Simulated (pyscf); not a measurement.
Structures and frequencies: ωB97X-D3(BJ)/def2-SVP in PySCF.

Question: For the elementary gas-phase step `[F][C]([F])([O][Si]([F])([F])[F])[Si]([F])([F])[F]` + `[FH]` → `[OH][C]([F])([F])[Si]([F])([F])[F]` + `[F][Si]([F])([F])[F]` (singlet surface; O–Si, F–H broken, H–O, F–Si formed), what barrier and reaction energy does ωB97M-D3(BJ)/def2-TZVP give, measured from the separated reactants?

Answer: ΔE‡ = 18.4 kcal/mol, ΔE = -14.2 kcal/mol. Zero-point energy shifts the barrier by +0.7 kcal/mol. It is a four-centre exchange, with an imaginary mode of 938i cm⁻¹. HO–C(F)(F)–Si(F)(F)–F lies 32.3 kcal/mol over its isomer F–CH(F)–O–Si(F)(F)–F (electronic energy, ωB97M-D3(BJ)). This is the saddle that the search found; another between the same sides may lie lower.
